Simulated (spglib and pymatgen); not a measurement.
Space group C2/m (No. 12); a = 10.2318 Å, b = 10.8045 Å, c = 7.5147 Å, α = 90.00°, β = 126.07°, γ = 90.00°

```tsv
atom	site	symmetry	x	y	z
K	4i	m	0.3111	0.0000	0.4738
Nd	4g	2	0.0000	0.3039	0.0000
W	4h	2	0.5000	0.3357	0.5000
W	4i	m	0.2983	0.5000	0.0556
O	8j	1	0.0458	0.2643	0.3548
O	4i	m	0.4249	0.0000	0.1058
O	8j	1	0.2807	0.3742	0.2631
O	4i	m	0.0157	0.0000	0.3421
O	8j	1	0.1695	0.1275	0.0662
```

How many optical modes are there at Γ, of which symmetry, and which show in IR and Raman spectra?

Point group 2/m, 24 atoms in the primitive cell, 72 modes. Γ = 19Ag + 17Bg + 15Au + 21Bu. Acoustic: Au + 2Bu. IR active: 14Au + 19Bu. Raman active: 19Ag + 17Bg. Silent: none. (Labels as in phonopy's character tables, standard setting.)

Which tensor components does the point group allow?


```
Item                                                                                                        Result
------------------------  ----------------------------------------------------------------------------------------
Point group                                                                                                    2/m
Centre of inversion                                                                                            yes
Chiral (Sohncke) group                                                                                          no
Spontaneous polarisation                                                                                 forbidden
Dielectric tensor                                                       4 independent; non-zero ε11, ε22, ε33, ε13
Piezoelectric tensor                                                                                      all zero
Elastic tensor            13 independent; non-zero C11, C12, C13, C15, C22, C23, C25, C33, C35, C44, C46, C55, C66
```

(Cartesian frame: b along y, a along x; Voigt indices.)

Coordinates from mp-559456 of the Materials Project (computed, not measured). By spglib and pymatgen, symprec 0.01 Å.
